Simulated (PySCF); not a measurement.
C$_{2}$HN$_{2}$ (SMILES N#CC#[NH+]), charge +1, singlet, geometry from GFN2-xTB, with bond 4-3 at 1.4 times its length; CASSCF(8,9)/cc-pVDZ (PySCF).

Input for PySCF:
```python
from pyscf import gto, scf, mcscf
import numpy

mol = gto.M(
    atom='''
N    -0.00000000   -0.00000000   -1.72377580
C    -0.00000000   -0.00000000   -0.57867697
C     0.00000000    0.00000000    0.78803338
N     0.00000000    0.00000000    2.39396547
H    -0.00000000   -0.00000000   -2.73560202
''',
    basis='cc-pvdz',
    charge=1,
    verbose=4,
)

mf = scf.RHF(mol)
mf.kernel()
mc = mcscf.CASSCF(mf, 9, 8)
mc.fix_spin_(ss=0.0)
mc.kernel()
occ = numpy.linalg.eigvalsh(mc.fcisolver.make_rdm1(mc.ci, mc.ncas, mc.nelecas))[::-1]
ss = mc.fcisolver.spin_square(mc.ci, mc.ncas, mc.nelecas)[0]
print('natural occupations', occ.round(4), ' <S^2>', round(ss, 4))
```

Q: Write the output that PySCF gives for this input, abridged.

A: 
```
PySCF version 2.14.0

[INPUT] verbose = 4
[INPUT] num. atoms = 5
[INPUT] num. electrons = 26
[INPUT] charge = 1
[INPUT] spin (= nelec alpha-beta = 2S) = 0
[INPUT] symmetry False subgroup None
[INPUT] Mole.unit = angstrom
[INPUT] Symbol           X                Y                Z      unit          X                Y                Z       unit  Magmom
[...]
nuclear repulsion = 76.5659348653274
number of shells = 23
number of NR pGTOs = 111
number of NR cGTOs = 61
basis = cc-pvdz
ecp = {}

******** <class 'pyscf.scf.hf.RHF'> ********
method = RHF
initial guess = minao
damping factor = 0
level_shift factor = 0
DIIS = <class 'pyscf.scf.diis.CDIIS'>
diis_start_cycle = 1
diis_space = 8
diis_damp = 0
SCF conv_tol = 1e-09
SCF conv_tol_grad = None
SCF max_cycles = 50
direct_scf = True
direct_scf_tol = 1e-13
Set gradient conv threshold to 3.16228e-05
Initial guess from minao.
init E= -185.232197371221
[...]
cycle= 1 E= -184.425052109139  delta_E= 0.807  |g|= 0.732  |ddm|= 2.45
[...]
cycle= 2 E= -184.239570203536  delta_E= 0.185  |g|= 1.15  |ddm|= 1.23
[...]
cycle= 3 E= -184.587379831787  delta_E= -0.348  |g|= 0.238  |ddm|= 0.96
[...]
cycle= 4 E= -184.602567248664  delta_E= -0.0152  |g|= 0.0413  |ddm|= 0.172
[...]
cycle= 5 E= -184.603338944615  delta_E= -0.000772  |g|= 0.0239  |ddm|= 0.0944
[...]
cycle= 6 E= -184.603523974891  delta_E= -0.000185  |g|= 0.0141  |ddm|= 0.0292
[...]
cycle= 7 E= -184.603642499812  delta_E= -0.000119  |g|= 0.00743  |ddm|= 0.0312
[...]
cycle= 8 E= -184.603687067935  delta_E= -4.46e-05  |g|= 0.00275  |ddm|= 0.0225
[...]
cycle= 9 E= -184.603692850295  delta_E= -5.78e-06  |g|= 0.000519  |ddm|= 0.00887
[...]
cycle= 10 E= -184.603693036299  delta_E= -1.86e-07  |g|= 0.000102  |ddm|= 0.00178
[...]
cycle= 11 E= -184.603693040306  delta_E= -4.01e-09  |g|= 1.26e-05  |ddm|= 0.00024
[...]
cycle= 12 E= -184.603693040343  delta_E= -3.69e-11  |g|= 8.45e-06  |ddm|= 2.12e-05
[...]
Extra cycle  E= -184.603693040314  delta_E= 2.9e-11  |g|= 1.43e-05  |ddm|= 1.65e-05
converged SCF energy = -184.603693040314

******** <class 'pyscf.mcscf.mc1step.CASSCF'> ********
CAS (4e+4e, 9o), ncore = 9, nvir = 43
max_cycle_macro = 50
max_cycle_micro = 4
conv_tol = 1e-07
conv_tol_grad = None
orbital rotation max_stepsize = 0.02
orbital rotation threshold for CI restart = 0.01
augmented hessian ah_max_cycle = 30
augmented hessian ah_conv_tol = 1e-12
augmented hessian ah_linear dependence = 1e-14
augmented hessian ah_level shift = 1e-08
augmented hessian ah_start_tol = 2.5
augmented hessian ah_start_cycle = 3
augmented hessian ah_grad_trust_region = 3
kf_trust_region = 3
kf_interval = 4
ci_response_space = 4
ci_grad_trust_region = 3
with_dep4 0
natorb = False
canonicalization = True
sorting_mo_energy = False
ao2mo_level = 2
internal_rotation = False
******** <class 'pyscf.fci.addons.SpinPenaltyFCISolver'> ********
max. cycles = 50
conv_tol = 1e-08
davidson only = True
linear dependence = 1e-12
level shift = 0.001
max iter space = 12
nroots = 1
pspace_size = 400
spin = None
CASCI E = -184.785637070288  S^2 = 0.0000000
Set conv_tol_grad to 0.000316228
macro iter   1 ( 21 JK    4 micro), CASSCF E = -184.864117694103  dE = -7.84806238e-02  S^2 = 0.0000000
               |grad[o]|=0.139  |grad[c]|=0.0927  |ddm|=0.129  |maxRot[o]|=0.288
macro iter   2 ( 19 JK    4 micro), CASSCF E = -184.873365654898  dE = -9.24796080e-03  S^2 = 0.0000000
               |grad[o]|=0.054  |grad[c]|=0.0163  |ddm|=0.0264  |maxRot[o]|=0.184
macro iter   3 ( 21 JK    4 micro), CASSCF E = -184.875650650663  dE = -2.28499577e-03  S^2 = 0.0000000
               |grad[o]|=0.00664  |grad[c]|=0.0109  |ddm|=0.00321  |maxRot[o]|=0.301
macro iter   4 ( 21 JK    4 micro), CASSCF E = -184.878322214499  dE = -2.67156384e-03  S^2 = 0.0000000
               |grad[o]|=0.00512  |grad[c]|=0.00903  |ddm|=0.00436  |maxRot[o]|=0.304
macro iter   5 ( 19 JK    4 micro), CASSCF E = -184.878605434565  dE = -2.83220066e-04  S^2 = 0.0000000
               |grad[o]|=0.00329  |grad[c]|=0.000606  |ddm|=0.00221  |maxRot[o]|=0.112
macro iter   6 (  6 JK    1 micro), CASSCF E = -184.878605474358  dE = -3.97932638e-08  S^2 = 0.0000000
               |grad[o]|=9.72e-05  |grad[c]|=8.66e-05  |ddm|=    0  |maxRot[o]|=0.00114
1-step CASSCF converged in   6 macro (107 JK  21 micro) steps
CASSCF canonicalization
Density matrix diagonal elements [1.94195329 1.91523298 1.72334044 1.73203886 0.26714453 0.26084301
 0.05895836 0.02822325 0.07226528]
CASSCF energy = -184.878605474358
CASCI E = -184.878605474358  E(CI) = -15.9643601444778  S^2 = 0.0000000
natural occupations [1.9435 1.9158 1.7321 1.7231 0.2804 0.2668 0.0824 0.0517 0.0043]  <S^2> 0.0
```
